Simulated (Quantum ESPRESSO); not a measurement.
```yaml
crystal:
  lattice:
    - [-3.97876, 3.97876, 3.97876]
    - [3.97876, -3.97876, 3.97876]
    - [3.97876, 3.97876, -3.97876]
  atoms:
    - { symbol: Nb, position: [0.00000, 0.00000, 0.00000] }
    - { symbol: Tl, position: [0.50000, 0.50000, 0.00000] }
    - { symbol: Tl, position: [0.00000, 0.50000, 0.50000] }
    - { symbol: Tl, position: [0.50000, 0.00000, 0.50000] }
    - { symbol: Se, position: [0.64970, 0.64970, 0.64970] }
    - { symbol: Se, position: [0.35030, 0.00000, 0.00000] }
    - { symbol: Se, position: [0.00000, 0.00000, 0.35030] }
    - { symbol: Se, position: [0.00000, 0.35030, 0.00000] }
```
Geometry: a computed entry of the Materials Project; it was not checked against measured cells. It is NbTl3Se4 in I-43m; whether this form has been observed was not checked. Stability against distortions was not tested. The run has no spin polarisation.

A lattice sum over point charges, one formal value an element (Nb +5, Tl +1, Se -2), with no Sternheimer factor, costs far less than a self-consistent run. Taken along the main axis of each site's self-consistent tensor, it gives:

| site | V along that axis, point charges (a.u.) |
|---|---|
| Tl (atoms 2, 3, 4) | 0.006 |
| Se (atoms 5, 6, 7, 8) | 0.089 |

Problem. How do the values of PBE PAW (JTH datasets; density from pw.x of a modified build of Quantum ESPRESSO, gradients reconstructed from it by a script) compare?

Solution. 
```tsv
site	Vzz, PAW (a.u.)	PAW over point charges
Tl	-0.993	-180
Se	-0.639	-7.2
```
Along that axis the sign differs on Tl, Se.  Cores are frozen. Tl, Se had no test against all-electron runs. Spin–orbit coupling is left out, a limit on Tl.
